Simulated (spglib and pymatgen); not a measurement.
A powder of Sm(MnGe)$_{6}$ is hexagonal.

Simulated powder pattern, Cu Kα1, λ = 1.54056 Å (kinematic, ideal powder, no thermal factors, no anomalous dispersion; the 18 strongest lines at most, above 1 %, up to 2θ = 90°):

```csv
2θ (°),I/Imax (%)
32.92,11
34.41,75
38.64,39
39.94,49
41.09,100
44.40,23
45.95,41
48.36,21
48.99,11
52.69,17
57.35,7.6
61.64,14
64.46,17
66.19,23
72.54,29
79.48,25
85.35,7.9
89.17,17
```

What lattice and cell parameters give these lines?

Centring P, a = 5.2081 Å, b = 5.2081 Å, c = 8.1545 Å, α = 90.00°, β = 90.00°, γ = 120.00°. Lines: 32.92° (0003), 34.41° (1 1 -2 0), 38.64° (1 0 -1 3), 39.94° (2 0 -2 0), 41.09° (1 1 -2 2), 44.40° (0004), 45.95° (2 0 -2 2), 48.36° (1 1 -2 3), 48.99° (1 0 -1 4), 52.69° (2 0 -2 3), 57.35° (1 1 -2 4), 61.64° (3 0 -3 0), 64.46° (2 1 -3 3), 66.19° (3 0 -3 2), 72.54° (2 2 -4 0), 79.48° (1 1 -2 6), 85.35° (3 1 -4 3), 89.17° (2 2 -4 4). The structure behind the pattern has space group P6/mmm (No. 191); the lines alone need not fix it.

Coordinates from mp-1104498 of the Materials Project (computed, not measured). Analysis: spglib and pymatgen, 0.01 Å.
